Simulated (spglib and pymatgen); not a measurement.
```yaml
crystal:
  lattice:
    - [1.36229, 0.78652, 4.24445]
    - [-1.36229, 0.78652, 4.24445]
    - [0.00000, -1.57304, 4.24445]
  atoms:
    - { symbol: Cu, position: [0.00000, 0.00000, 0.00000] }
    - { symbol: Pt, position: [0.50000, 0.50000, 0.50000] }
```

Task: Give the reciprocal lattice vectors (with 2π) and the volume of the Brillouin zone.

Result: rows in 1/Å:
```
 2.3061   1.3314   0.4934
-2.3061   1.3314   0.4934
 0.0000  -2.6629   0.4934
```

Zone volume 9.090 Å⁻³.

Task: How many irreducible k-points remain of a Γ-centred 10×10×10 mesh, with time reversal?

Result: 116 of 1000.

The structure is the DFT-relaxed one (GGA, GGA+U or r2SCAN) of Materials Project entry mp-644311. (spglib and pymatgen; tolerance 0.01 Å.)
